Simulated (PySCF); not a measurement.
PySCF input (PW6B95/def2-TZVPD):

```python
from pyscf import gto, scf, dft

mol = gto.M(
    atom='''
    Si   -0.00000000   -0.00000000   -1.15618668
    Si    0.00000000    0.00000000    0.97977660
    H     0.00000000    0.00000000    2.46974113
    ''',
    basis='def2-tzvpd',
    charge=0,
    spin=1,
    symmetry='C2v',
    verbose=4,
)

mf = dft.UKS(mol, xc='pw6b95').density_fit(auxbasis='def2-universal-jkfit')
mf.grids.level = 3
mf.conv_tol = 1e-9
mf.max_cycle = 100
mf.max_memory = 1500
mf.kernel()
if not mf.converged:
    mf = mf.newton()
    mf.kernel(mf.make_rdm1())
mf.analyze()
```

Output:

```
PySCF version 2.14.0

[INPUT] verbose = 4
[INPUT] num. atoms = 3
[INPUT] num. electrons = 29
[INPUT] charge = 0
[INPUT] spin (= nelec alpha-beta = 2S) = 1
[INPUT] symmetry C2v subgroup None
[INPUT] Mole.unit = angstrom
[INPUT] Symbol           X                Y                Z      unit          X                Y                Z       unit  Magmom
[INPUT]  1 Si     0.000000000000   0.000000000000  -1.156186680000 AA    0.000000000000   0.000000000000  -2.184876174070 Bohr   0.0
[INPUT]  2 Si     0.000000000000   0.000000000000   0.979776600000 AA    0.000000000000   0.000000000000   1.851509437258 Bohr   0.0
[INPUT]  3 H      0.000000000000   0.000000000000   2.469741130000 AA    0.000000000000   0.000000000000   4.667134334274 Bohr   0.0

nuclear repulsion = 55.5737433616842
point group symmetry = Coov, use subgroup C2v
symmetry origin: [0.00000000e+00 0.00000000e+00 6.51629586e-10]
symmetry axis x: [1. 0. 0.]
symmetry axis y: [0. 1. 0.]
symmetry axis z: [0. 0. 1.]
num. orbitals of irrep A1 = 43
num. orbitals of irrep A2 = 8
num. orbitals of irrep B1 = 22
num. orbitals of irrep B2 = 22
number of shells = 35
number of NR pGTOs = 149
number of NR cGTOs = 95
basis = def2-tzvpd
ecp = {}

******** <class 'pyscf.df.df_jk.DFSymAdaptedUKS'> ********
method = DFSymAdaptedUKS
initial guess = minao
damping factor = 0
level_shift factor = 0
DIIS = <class 'pyscf.scf.diis.CDIIS'>
diis_start_cycle = 1
diis_space = 8
diis_damp = 0
SCF conv_tol = 1e-09
SCF conv_tol_grad = None
SCF max_cycles = 100
direct_scf = False
number electrons alpha = 15  beta = 14
XC library pyscf.dft.libxc version 7.1.2
    S. Lehtola, C. Steigemann, M. J. T. Oliveira, and M. A. L. Marques,  SoftwareX 7, 1–5 (2018)
XC functionals = pw6b95
    Y. Zhao and D. G. Truhlar,  J. Phys. Chem. A 109, 5656 (2005)
radial grids:
    Treutler-Ahlrichs [JCP 102, 346 (1995); DOI:10.1063/1.469408] (M4) radial grids

becke partition: Becke, JCP 88, 2547 (1988); DOI:10.1063/1.454033
pruning grids: <function nwchem_prune>
grids dens level: 3
symmetrized grids: C2v
atomic radii adjust function: <function treutler_atomic_radii_adjust>
small_rho_cutoff = 0
Freeze 0 electrons in irreps []
    29 free electrons in irreps A1 A2 B1 B2
Set gradient conv threshold to 3.16228e-05
[...]
beta  HOMO (B1) = -0.213660396196292  LUMO (B2) = -0.143672996154432
  HOMO = -0.213660396196  LUMO = -0.143672996154  gap/eV = 1.90445
Extra cycle  E= -579.987877989819  delta_E= 9.44e-12  |g|= 4.58e-06  |ddm|= 8.74e-06
converged SCF energy = -579.987877989819  <S^2> = 0.75366136  2S+1 = 2.003658
**** SCF Summaries ****
Total Energy =                        -579.987877989818685
Nuclear Repulsion Energy =              55.573743361684237
One-electron Energy =                 -913.503589527956137
Two-electron Energy =                  277.941968176453202
Two-electron Coulomb Energy =          320.559714230062980
DFT Exchange-Correlation Energy =      -42.617746053609778
HOMO-LUMO gap [eV] =                     1.904454159075201
Wave-function symmetry = B2
alpha occupancy for each irrep:     A1   A2   B1   B2
                                     9    0    3    3
beta  occupancy for each irrep:     A1   A2   B1   B2
                                     9    0    3    2
**** MO energy ****
alpha MO #1 (A1 #1), energy= -66.4581678985236 occ= 1
alpha MO #2 (A1 #2), energy= -66.4517238151001 occ= 1
alpha MO #3 (A1 #3), energy= -5.37950870437886 occ= 1
alpha MO #4 (A1 #4), energy= -5.37911142329619 occ= 1
alpha MO #5 (B2 #1), energy= -3.71755498994327 occ= 1
alpha MO #6 (B2 #2), energy= -3.71596234157505 occ= 1
alpha MO #7 (B1 #1), energy= -3.71073956419621 occ= 1
alpha MO #8 (A1 #5), energy= -3.71039340449257 occ= 1
alpha MO #9 (B1 #2), energy= -3.71015189263718 occ= 1
alpha MO #10 (A1 #6), energy= -3.70833383264342 occ= 1
alpha MO #11 (A1 #7), energy= -0.561489435624317 occ= 1
alpha MO #12 (A1 #8), energy= -0.455264050169317 occ= 1
alpha MO #13 (A1 #9), energy= -0.29198996398763 occ= 1
alpha MO #14 (B2 #3), energy= -0.244359289334352 occ= 1
alpha MO #15 (B1 #3), energy= -0.222774723377025 occ= 1
alpha MO #16 (B2 #4), energy= -0.074379284815552 occ= 0
alpha MO #17 (B1 #4), energy= -0.05968856678422 occ= 0
alpha MO #18 (A1 #10), energy= -0.0406484299075007 occ= 0
alpha MO #19 (A1 #11), energy= 0.0146390316736476 occ= 0
alpha MO #20 (A1 #12), energy= 0.0478884461869722 occ= 0
alpha MO #21 (A1 #13), energy= 0.0652530616576062 occ= 0
alpha MO #22 (A2 #1), energy= 0.0678747315567365 occ= 0
alpha MO #23 (A1 #14), energy= 0.0698544335807686 occ= 0
alpha MO #24 (B2 #5), energy= 0.0896322933195925 occ= 0
alpha MO #25 (B1 #5), energy= 0.097131277281755 occ= 0
alpha MO #26 (B2 #6), energy= 0.110365751498469 occ= 0
alpha MO #27 (B1 #6), energy= 0.115331743267414 occ= 0
alpha MO #28 (A1 #15), energy= 0.141042765616763 occ= 0
alpha MO #29 (A2 #2), energy= 0.141102001217387 occ= 0
alpha MO #30 (A1 #16), energy= 0.154856790601432 occ= 0
alpha MO #31 (B2 #7), energy= 0.182908862013155 occ= 0
alpha MO #32 (B1 #7), energy= 0.193389119228464 occ= 0
alpha MO #33 (A1 #17), energy= 0.212256637193624 occ= 0
alpha MO #34 (A1 #18), energy= 0.236410666315701 occ= 0
alpha MO #35 (B2 #8), energy= 0.254873279052787 occ= 0
alpha MO #36 (B1 #8), energy= 0.26259012247476 occ= 0
alpha MO #37 (A1 #19), energy= 0.267799910852442 occ= 0
alpha MO #38 (A2 #3), energy= 0.284171659976615 occ= 0
alpha MO #39 (A1 #20), energy= 0.28556310104517 occ= 0
alpha MO #40 (B2 #9), energy= 0.303440551199009 occ= 0
alpha MO #41 (B1 #9), energy= 0.312235802699057 occ= 0
alpha MO #42 (A1 #21), energy= 0.361790648145814 occ= 0
alpha MO #43 (A2 #4), energy= 0.367189970998524 occ= 0
alpha MO #44 (A1 #22), energy= 0.367743345625147 occ= 0
alpha MO #45 (B2 #10), energy= 0.379879684101089 occ= 0
alpha MO #46 (B1 #10), energy= 0.389310528193911 occ= 0
alpha MO #47 (A1 #23), energy= 0.416848438159089 occ= 0
alpha MO #48 (B2 #11), energy= 0.507008853877981 occ= 0
alpha MO #49 (B1 #11), energy= 0.519298517517776 occ= 0
alpha MO #50 (A1 #24), energy= 0.528930706851629 occ= 0
alpha MO #51 (A1 #25), energy= 0.59080853915118 occ= 0
alpha MO #52 (A1 #26), energy= 0.613042030866668 occ= 0
alpha MO #53 (A1 #27), energy= 0.832831981391582 occ= 0
alpha MO #54 (A1 #28), energy= 0.884569645814015 occ= 0
alpha MO #55 (A2 #5), energy= 0.884645878230636 occ= 0
alpha MO #56 (B2 #12), energy= 0.928173366675558 occ= 0
alpha MO #57 (B1 #12), energy= 0.93789656399117 occ= 0
alpha MO #58 (B2 #13), energy= 0.941155968378811 occ= 0
alpha MO #59 (B1 #13), energy= 0.945550168663467 occ= 0
alpha MO #60 (A1 #29), energy= 1.00962625783192 occ= 0
alpha MO #61 (A2 #6), energy= 1.03972879599619 occ= 0
alpha MO #62 (A1 #30), energy= 1.04019898460814 occ= 0
alpha MO #63 (B2 #14), energy= 1.04743455161431 occ= 0
alpha MO #64 (B1 #14), energy= 1.04743556654463 occ= 0
alpha MO #65 (A2 #7), energy= 1.0708114329837 occ= 0
alpha MO #66 (A1 #31), energy= 1.07088036181143 occ= 0
alpha MO #67 (B2 #15), energy= 1.10501490280478 occ= 0
alpha MO #68 (B1 #15), energy= 1.11602966912067 occ= 0
alpha MO #69 (A1 #32), energy= 1.14621016258797 occ= 0
alpha MO #70 (B2 #16), energy= 1.16994749590016 occ= 0
alpha MO #71 (B1 #16), energy= 1.18263383105459 occ= 0
alpha MO #72 (B2 #17), energy= 1.21405117562734 occ= 0
alpha MO #73 (B1 #17), energy= 1.23025856264914 occ= 0
alpha MO #74 (A2 #8), energy= 1.26023786635813 occ= 0
alpha MO #75 (A1 #33), energy= 1.26033569068041 occ= 0
alpha MO #76 (A1 #34), energy= 1.30731724574794 occ= 0
alpha MO #77 (B2 #18), energy= 1.31595537613764 occ= 0
alpha MO #78 (B1 #18), energy= 1.33128245092234 occ= 0
alpha MO #79 (A1 #35), energy= 1.49601243321763 occ= 0
alpha MO #80 (B2 #19), energy= 1.55844865836563 occ= 0
alpha MO #81 (B1 #19), energy= 1.57093308107949 occ= 0
alpha MO #82 (A1 #36), energy= 1.71925796442537 occ= 0
alpha MO #83 (A1 #37), energy= 1.90474772223162 occ= 0
alpha MO #84 (B2 #20), energy= 2.06983362395955 occ= 0
alpha MO #85 (B1 #20), energy= 2.07868118593025 occ= 0
alpha MO #86 (A1 #38), energy= 2.77643115774813 occ= 0
alpha MO #87 (A1 #39), energy= 2.90261132415959 occ= 0
alpha MO #88 (B2 #21), energy= 5.99225896372111 occ= 0
alpha MO #89 (B1 #21), energy= 6.00352464269667 occ= 0
alpha MO #90 (B2 #22), energy= 6.1447676008595 occ= 0
alpha MO #91 (B1 #22), energy= 6.15612829691762 occ= 0
alpha MO #92 (A1 #40), energy= 6.27417194759022 occ= 0
alpha MO #93 (A1 #41), energy= 6.45879177669293 occ= 0
alpha MO #94 (A1 #42), energy= 9.75871346845726 occ= 0
alpha MO #95 (A1 #43), energy= 10.4335610125638 occ= 0
beta  MO #1 (A1 #1), energy= -66.4569156397754 occ= 1
beta  MO #2 (A1 #2), energy= -66.44960958235 occ= 1
beta  MO #3 (A1 #3), energy= -5.37832812941256 occ= 1
beta  MO #4 (A1 #4), energy= -5.3771599545008 occ= 1
beta  MO #5 (B2 #1), energy= -3.71102220217194 occ= 1
beta  MO #6 (B2 #2), energy= -3.71060068788974 occ= 1
beta  MO #7 (A1 #5), energy= -3.71005571683733 occ= 1
[...]
```

It need not be the lowest isomer of its formula.
